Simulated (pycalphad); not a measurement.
CALPHAD calculation (pycalphad, COST 507 light-alloy database (1999)), 1 atm. The database dates from 1999; later assessments differ in places, in temperatures and in the compounds included. Diffusion is slow at the low end, where real alloys seldom reach equilibrium.

**Question.** How does the equilibrium phase assembly of Ce-6.508Al (wt.%) change on cooling from 1750 K to 500 K?

**Answer.** 
```
T (K)         phases above         phases below
-----  -------------------  -------------------
956.0               LIQUID   AL_CEND3H + LIQUID
941.2   AL_CEND3H + LIQUID  AL_CEND + AL_CEND3H
523.1  AL_CEND + AL_CEND3H  AL_CEND + AL_CEND3L
```
Changes were sought between steps of 25 K, so a narrower field can be missed.

Database names, with the compositions (at.%) that they take in these runs: AL_CEND3H: Ce 75 Al 25; AL_CEND: Ce 50 Al 50; AL_CEND3L: Ce 75 Al 25.
